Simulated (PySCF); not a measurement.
From computed data to an observable: chemical shift, span and skew from a shielding tensor

C5H6O2, SMILES C1=CO[C@@H]1OC=C. Atoms are numbered in the order given.

```xyz
13

C     -2.2908     0.0026     0.6685
C     -1.6375     1.0274     0.1180
O     -0.3111     1.0768    -0.2032
C      0.5062     0.1081     0.3297
C      1.9486     0.1261    -0.1159
C      1.7136    -1.0903    -0.6229
O      0.3740    -1.2081    -0.3175
H     -1.8162    -0.9585     0.8778
H     -3.3546     0.1139     0.8873
H     -2.1248     1.9705    -0.1464
H      0.3165    -0.0252     1.4099
H      2.7844     0.8124    -0.0118
H      2.2503    -1.9057    -1.1148
```

Geometry optimised at ωB97X-D3(BJ)/def2-SVP. The structure was generated by enumeration; whether it is a known compound was not checked. The values are those of a single conformer.

GIAO shieldings from PBE0/pcSseg-1 (PySCF), non-relativistic, no solvent. The symmetric part of the tensor of C4 has the principal values 56.2, 81.5, 97.5 ppm. The same nucleus in TMS has σ = 186.3 ppm at this level (PySCF, at its B3LYP-D3(BJ)/def2-TZVP geometry).

Q: Work out the isotropic shielding, the ¹³C shift against TMS, the span and the skew.

A: 
σ(iso) = (σ11 + σ22 + σ33)/3 = 78.4 ppm. δ = σ(ref) − σ(iso) = 186.3 − (78.4) = 107.9 ppm.
Span Ω = σ33 − σ11 = 41.3 ppm. Skew κ = 3(σ(iso) − σ22)/Ω = -0.23. Tumbling in solution averages the tensor to δ; in a static solid the shielding alone would spread this spin-1/2 line over Ω.
